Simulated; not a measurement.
# Cost against accuracy: kpoints.mp_grid.grid for LaRh2Sb2 (P1, 5 atoms in the cell)

```xyz
5
Lattice="-2.2118 2.2118 7.2720 2.2118 -2.2118 7.2720 2.2118 2.2118 -7.2720" Properties=species:S:1:pos:R:3 pbc="T T T"
La    -0.0759     0.0473    -0.0133
Rh     0.0409     2.2344     3.7274
Rh     2.2767    -0.0836     3.6841
Sb    -0.1008     0.0123     5.0609
Sb     0.0708     0.0014     9.3570
```

Computed with PBE (plane waves, PAW).

Base settings: basis.ecutwfc = 420 eV; kpoints.mp_grid.grid = 5 5 7; hamiltonian.xc = pbe; hamiltonian.pseudopotentials = {kind: paw} (the program's default PAW files); scf.occupations.method = gaussian; scf.occupations.width = 0.272 eV.

Misses are taken against the tightest run, 9 9 12, which need not be fully converged itself. The energy is the free energy per atom.

The count of work is k-points × plane waves × bands × iterations; it is no time, and leaves out set-up, grids and terms that scale otherwise. Core times come from one kind of shared machine and are given to one figure; runs under 30 s give none.

The starting cell was generated: these elements placed on a structure prototype, without a prior relaxation; it need not be a known phase or ordering of this composition. Its atoms were displaced at random. Spin polarisation is off. In the base run, with a pressure of about -8 GPa the cell is away from its equilibrium volume at this level. In the base run, forces exceed 1 eV/Å. The program's pressure includes its estimate of the finite-basis (Pulay) stress.

The runs (kpoints.mp_grid.grid): 1 1 1 | 2 2 2 | 2 2 3 | 3 3 3 | 3 3 4 | 4 4 5 | 5 5 6 | 5 5 7 | 6 6 9 | 8 8 10 | 9 9 12.

**Question.** Which is the coarsest setting among those run that, with all tighter ones, holds the energy within 10 meV/atom of the reference, and what does it save?

**Answer.** 3 3 3, off by 3.9 meV/atom; it needs 0.029 of the reference's count of work.

**Question.** Which is the coarsest setting among those run that, with all tighter ones, holds the energy within 1 meV/atom of the reference, and what does it save?

**Answer.** 5 5 6, off by 0.29 meV/atom; it needs 0.16 of the reference's count of work and about 0.1 of the reference's time.

**Question.** What does the step from 2 2 3 to 3 3 4 buy?

**Answer.** It takes the miss in the energy from 22 to 2.2 meV/atom, for 2.4 times the count of work.

```csv
kpoints.mp_grid.grid,energy less reference (meV/atom),pressure less reference (GPa),largest difference in the force on any atom (eV/Å),count of work / reference,core time / reference (rough)
1 1 1,771.54,2.52,1.787,0.0028,–
2 2 2,-42.53,-0.60,0.809,0.016,–
2 2 3,21.50,0.32,0.139,0.016,–
3 3 3,-3.93,0.06,0.185,0.029,–
3 3 4,-2.25,0.02,0.046,0.039,–
4 4 5,1.11,0.03,0.020,0.086,–
5 5 6,-0.29,-0.01,0.009,0.16,0.1
5 5 7,0.25,0.00,0.004,0.18,0.2
6 6 9,-0.16,0.00,0.003,0.34,0.3
8 8 10,0.02,0.00,0.001,0.67,0.6
9 9 12,0.00,0.00,0.000,1.0,1
```

Keys are those of the program.
